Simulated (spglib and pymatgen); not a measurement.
**BaHg11 in Pm-3m**

Space group Pm-3m (No. 221); a = b = c = 9.9959 Å, α = β = γ = 90.00°

| atom | site | symmetry | x | y | z |
|---|---|---|---|---|---|
| Ba | 3d | 4/mm.m | 0.0000 | 0.0000 | 0.5000 |
| Hg | 1b | m-3m | 0.5000 | 0.5000 | 0.5000 |
| Hg | 8g | .3m | 0.1533 | 0.1533 | 0.1533 |
| Hg | 12i | m.m2 | 0.0000 | 0.3453 | 0.3453 |
| Hg | 12j | m.m2 | 0.2674 | 0.2674 | 0.5000 |

Question: Expand the sites to the full conventional cell.

Answer: 36 atoms, in fractional coordinates:

```csv
atom,x,y,z
Ba,0.0000,0.0000,0.5000
Ba,0.0000,0.5000,0.0000
Ba,0.5000,0.0000,0.0000
Hg,0.5000,0.5000,0.5000
Hg,0.1533,0.1533,0.1533
Hg,0.1533,0.1533,0.8467
Hg,0.1533,0.8467,0.1533
Hg,0.1533,0.8467,0.8467
Hg,0.8467,0.1533,0.1533
Hg,0.8467,0.1533,0.8467
Hg,0.8467,0.8467,0.1533
Hg,0.8467,0.8467,0.8467
Hg,0.0000,0.3453,0.3453
Hg,0.0000,0.3453,0.6547
Hg,0.0000,0.6547,0.3453
Hg,0.0000,0.6547,0.6547
Hg,0.3453,0.0000,0.3453
Hg,0.3453,0.0000,0.6547
Hg,0.3453,0.3453,0.0000
Hg,0.3453,0.6547,0.0000
Hg,0.6547,0.0000,0.3453
Hg,0.6547,0.0000,0.6547
Hg,0.6547,0.3453,0.0000
Hg,0.6547,0.6547,0.0000
Hg,0.2674,0.2674,0.5000
Hg,0.2674,0.5000,0.2674
Hg,0.2674,0.5000,0.7326
Hg,0.2674,0.7326,0.5000
Hg,0.5000,0.2674,0.2674
Hg,0.5000,0.2674,0.7326
Hg,0.5000,0.7326,0.2674
Hg,0.5000,0.7326,0.7326
Hg,0.7326,0.2674,0.5000
Hg,0.7326,0.5000,0.2674
Hg,0.7326,0.5000,0.7326
Hg,0.7326,0.7326,0.5000
```

Coordinates from mp-1600 of the Materials Project (computed, not measured). (spglib and pymatgen; tolerance 0.01 Å.)
